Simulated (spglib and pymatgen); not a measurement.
Total pair distribution g(r) of the ideal crystal, all pairs weighted alike, broadened by a Gaussian of σ = 0.08 Å:

(r (Å), g(r)): (2.2, 0.00); (2.3, 0.07); (2.4, 0.98); (2.5, 3.09); (2.6, 2.05); (2.7, 0.29); (2.8, 0.01); (2.9, 0.00); (3.0, 0.00); (3.1, 0.00); (3.2, 0.00); (3.3, 0.03); (3.4, 0.57); (3.5, 2.53); (3.6, 2.68); (3.7, 0.69); (3.8, 0.14); (3.9, 0.79); (4.0, 1.70); (4.1, 1.74); (4.2, 2.59); (4.3, 2.32); (4.4, 1.80); (4.5, 1.94); (4.6, 1.21); (4.7, 0.47); (4.8, 0.23); (4.9, 0.18); (5.0, 0.04); (5.1, 0.09); (5.2, 0.60); (5.3, 1.31); (5.4, 1.62); (5.5, 1.27); (5.6, 1.16); (5.7, 1.34); (5.8, 1.21); (5.9, 0.65); (6.0, 0.44)

Q: To which candidate does the pair distribution belong?
A. RbSnBr3, Pnma (No. 62), a = 9.3343 Å, b = 4.5143 Å, c = 16.6364 Å, α = β = γ = 90.00°
B. RbInBr4, Pnna (No. 52), a = 8.1797 Å, b = 10.7084 Å, c = 10.6799 Å, α = β = γ = 90.00°
C. Rb3MnBr5, I4/mcm (No. 140), a = b = 9.2576 Å, c = 15.1998 Å, α = β = γ = 90.00°
D. RbGeBr3, Pna2₁ (No. 33), a = 8.2669 Å, b = 7.6283 Å, c = 11.3034 Å, α = β = γ = 90.00°

A: B, RbInBr4, Pnna (No. 52), a = 8.1797 Å, b = 10.7084 Å, c = 10.6799 Å, α = β = γ = 90.00°

Other candidates: Rb3MnBr5, DFT-relaxed, Materials Project mp-1209364; RbSnBr3, DFT-relaxed, Materials Project mp-998778; RbGeBr3, DFT-relaxed, Materials Project mp-28558.

Coordinates from mp-1209271 of the Materials Project (computed, not measured). (spglib and pymatgen; tolerance 0.01 Å.)
